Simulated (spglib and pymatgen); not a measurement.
**Fe₅SiB₂ in I4/mcm**

Space group I4/mcm (No. 140); a = 5.510 Å, b = 5.510 Å, c = 10.280 Å, α = 90.00°, β = 90.00°, γ = 90.00°

| atom | site | symmetry | x | y | z |
|---|---|---|---|---|---|
| Fe | 16l | ..m | 0.3311 | 0.1689 | 0.1362 |
| Fe | 4c | 4/m.. | 0.0000 | 0.0000 | 0.0000 |
| Si | 4a | 422 | 0.0000 | 0.0000 | 0.2500 |
| B | 8h | m.2m | 0.1196 | 0.3804 | 0.0000 |

The cell is strained by -3 % along [100]; perpendicular directions and fractional coordinates are kept.

Task: What space group results, and how do the sites split?

Result: Orthorhombic, point group mmm (order 8, from 16), Pearson symbol oI32. Sites in one of the equivalent settings:

Space group Ibam (No. 72); a = 5.344 Å, b = 5.510 Å, c = 10.280 Å, α = 90.00°, β = 90.00°, γ = 90.00°

```json
[
 {"atom": "Fe", "site": "16k", "symmetry": "1", "x": "0.3311", "y": "0.1689", "z": "0.1362"},
 {"atom": "Fe", "site": "4c", "symmetry": "..2/m", "x": "0.0000", "y": "0.0000", "z": "0.0000"},
 {"atom": "Si", "site": "4a", "symmetry": "222", "x": "0.0000", "y": "0.0000", "z": "0.2500"},
 {"atom": "B", "site": "8j", "symmetry": "..m", "x": "0.1195", "y": "0.3804", "z": "0.0000"}
]
```

The structure is the DFT-relaxed one (GGA, GGA+U or r2SCAN) of Materials Project entry mp-1105372. Analysis: spglib and pymatgen, 0.01 Å.
